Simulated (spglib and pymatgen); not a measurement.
Space group R32, hexagonal axes (No. 155); a = b = 4.969 Å, c = 26.175 Å, α = β = 90.00°, γ = 120.00°

```
atom  site  symmetry       x       y       z
----  ----  --------  ------  ------  ------
K       3b        32  0.0000  0.0000  0.5000
Tl      3a        32  0.0000  0.0000  0.0000
S       6c        3.  0.0000  0.0000  0.2583
O      18f         1  0.3762  0.3228  0.0558
O       6c        3.  0.0000  0.0000  0.2023
```

**Question.** How many optical modes are there at Γ, of which symmetry, and which show in IR and Raman spectra?

**Answer.** Point group 32, 12 atoms in the primitive cell, 36 modes. Γ = 5A1 + 7A2 + 12E. Acoustic: A2 + E. IR active: 6A2 + 11E. Raman active: 5A1 + 11E. Silent: none. (Labels as in phonopy's character tables, standard setting.)

The structure is the DFT-relaxed one (GGA, GGA+U or r2SCAN) of Materials Project entry mp-1211257. Worked out with spglib and pymatgen to 0.01 Å.
